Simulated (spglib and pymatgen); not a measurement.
Simulated powder pattern, Fe Kα, λ = 1.93735 Å (kinematic, ideal powder, no thermal factors, no anomalous dispersion; the 14 strongest lines at most, above 1 %, up to 2θ = 90°):

| 2θ (°) | I/Imax (%) |
|---|---|
| 18.57 | 15 |
| 28.02 | 51 |
| 32.04 | 14 |
| 32.51 | 41 |
| 34.31 | 14 |
| 35.62 | 100 |
| 40.84 | 25 |
| 52.80 | 15 |
| 55.56 | 54 |
| 56.82 | 62 |
| 61.40 | 17 |
| 64.52 | 31 |
| 68.88 | 16 |
| 83.52 | 18 |

### Question
Which structure gives this pattern?
A. GaGeTe, R-3m, hexagonal axes (No. 166), a = b = 4.0722 Å, c = 36.0147 Å, α = β = 90.00°, γ = 120.00°
B. GeSb4Te7, P-3m1 (No. 164), a = b = 4.2893 Å, c = 24.6378 Å, α = β = 90.00°, γ = 120.00°
C. Cd(GaTe2)2, I-4 (No. 82), a = b = 6.2185 Å, c = 11.9106 Å, α = β = γ = 90.00°
D. Ga2HgTe4, I-4 (No. 82), a = b = 6.2032 Å, c = 11.9179 Å, α = β = γ = 90.00°

### Answer
A, GaGeTe, R-3m, hexagonal axes (No. 166), a = b = 4.0722 Å, c = 36.0147 Å, α = β = 90.00°, γ = 120.00°

Other candidates: Ga2HgTe4, DFT-relaxed, Materials Project mp-16337; Cd(GaTe2)2, DFT-relaxed, Materials Project mp-13949; GeSb4Te7, DFT-relaxed, Materials Project mp-29641.

Structure: Materials Project mp-8211, relaxed with DFT. Worked out with spglib and pymatgen to 0.01 Å.
